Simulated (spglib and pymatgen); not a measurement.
Ba₃InHg₁₀: orthorhombic, a = 5.3638 Å, b = 10.1400 Å, c = 15.5577 Å, α = 90.00°, β = 90.00°, γ = 90.00°.

Question: Give the spacings of the planes (0 -1 3) and (1 -2 1) and the angle between them.

Answer: d(0 -1 3) = 4.617 Å, d(1 -2 1) = 3.585 Å, angle between normals 58.2°; both lie in the zone [531].

Question: Give the spacings of the planes (203) and (2 -1 2) and the angle between them.

Answer: d(203) = 2.382 Å, d(2 -1 2) = 2.460 Å, angle between normals 16.3°; both lie in the zone [3 2 -2].

Question: Give the spacings of the planes (013) and (221) and the angle between them.

Answer: d(013) = 4.617 Å, d(221) = 2.344 Å, angle between normals 69.8°; both lie in the zone [-5 6 -2].

The structure is the DFT-relaxed one (GGA, GGA+U or r2SCAN) of Materials Project entry mp-1103999. Worked out with spglib and pymatgen to 0.01 Å.
